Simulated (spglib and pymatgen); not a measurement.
```yaml
crystal:
  lattice:
    - [3.86984, 0.00000, 0.00000]
    - [-1.93492, 3.35138, 0.00000]
    - [0.00000, 0.00000, 9.80983]
  atoms:
    - { symbol: Ca, position: [0.33333, 0.66667, 0.00007] }
    - { symbol: Ca, position: [0.66667, 0.33333, 0.50007] }
    - { symbol: H, position: [0.00000, 0.00000, 0.16694] }
    - { symbol: H, position: [0.00000, 0.00000, 0.66694] }
    - { symbol: Cl, position: [0.33333, 0.66667, 0.31667] }
    - { symbol: Cl, position: [0.66667, 0.33333, 0.81667] }
    - { symbol: O, position: [0.00000, 0.00000, 0.06812] }
    - { symbol: O, position: [0.00000, 0.00000, 0.56812] }
```

**Question.** Convert this structure to an XYZ file.

**Answer.** 
```xyz
8
Lattice="3.8698 0.0000 0.0000 -1.9349 3.3514 0.0000 0.0000 0.0000 9.8098" Properties=species:S:1:pos:R:3 pbc="T T T"
Ca     0.0000     2.2343     0.0007
Ca     1.9349     1.1171     4.9056
H      0.0000     0.0000     1.6377
H      0.0000     0.0000     6.5426
Cl     0.0000     2.2343     3.1065
Cl     1.9349     1.1171     8.0114
O      0.0000     0.0000     0.6682
O      0.0000     0.0000     5.5732
```

Structure: Materials Project mp-642725, relaxed with DFT. Analysis: spglib and pymatgen, 0.01 Å.
